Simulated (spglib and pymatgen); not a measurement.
Sm3Te4: cubic, a = 9.4671 Å, b = 9.4671 Å, c = 9.4671 Å, α = 90.00°, β = 90.00°, γ = 90.00°.

**Question.** Compute d for (302) and (-1 3 1) and their interplanar angle.

**Answer.** d(302) = 2.626 Å, d(-1 3 1) = 2.854 Å, angle between normals 94.8°; both lie in the zone [-6 -5 9].

**Question.** Compute d for (3 -2 1) and (-1 3 -1) and their interplanar angle.

**Answer.** d(3 -2 1) = 2.530 Å, d(-1 3 -1) = 2.854 Å, angle between normals 143.7°; both lie in the zone [-1 2 7].

**Question.** Give the spacings of the planes (1 2 -2) and (211) and the angle between them.

**Answer.** d(1 2 -2) = 3.156 Å, d(211) = 3.865 Å, angle between normals 74.2°; both lie in the zone [4 -5 -3].

The structure is the DFT-relaxed one (GGA, GGA+U or r2SCAN) of Materials Project entry mp-571144. Worked out with spglib and pymatgen to 0.01 Å.
